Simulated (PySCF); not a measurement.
Gas-phase reaction: CH2Cl2 + C3H8 ⇌ 2 CH2Cl + C2H6

Energies from PySCF (xtb for GFN2), thermal terms from the rigid-rotor harmonic-oscillator model, ideal gas at 1 bar. † marks an energy on the PBE0/def2-TZVP geometry and frequencies; other levels use their own. 6-31G* has spherical d functions here. Open shells (unrestricted): CH2Cl (multiplicity 2); the rest are closed-shell singlets. GFN2 has no spin-polarisation term. B3LYP is the form with VWN-RPA correlation. CH2Cl: computed as isolated molecules; such fragments, hydroxides, amides, oligomers or adducts are transient or little studied in the gas. The harmonic model lacks anharmonicity and excited electronic states, which grow with temperature; levels with a mode under 35 cm⁻¹ are left out. Internal rotation in C3H8, C2H6 is treated as a harmonic vibration of one conformer, which makes the entropy rough. Warning, point group unlike the PBE0 one: CH2Cl (B3LYP/6-31G*, HF/6-31G*).

| level | ΔE electronic, kJ | ΔH°(298 K), kJ | ΔS°(298 K), J/K | ΔG°(2500 K), kJ |
|---|---|---|---|---|
| B3LYP/6-31G* | 351 | 326 | 200 | -180 |
| B3LYP/def2-TZVP† | 333 | 308 | 182 | -151 |
| GFN2-xTB | 450 | 426 | 189 | -50 |
| HF/6-31G* | 258 | 230 | 186 | -243 |
| M06-2X/def2-TZVP† | 372 | 347 | 182 | -112 |
| PBE/def2-TZVP† | 349 | 324 | 182 | -135 |
| PBE0/def2-SVP† | 361 | 337 | 182 | -122 |
| PBE0/def2-TZVP | 349 | 324 | 182 | -135 |
| ωB97M-V/def2-TZVP† | 369 | 345 | 182 | -114 |
ΔH° is lowest at HF/6-31G* and highest at GFN2-xTB. No reference value is set beside these.
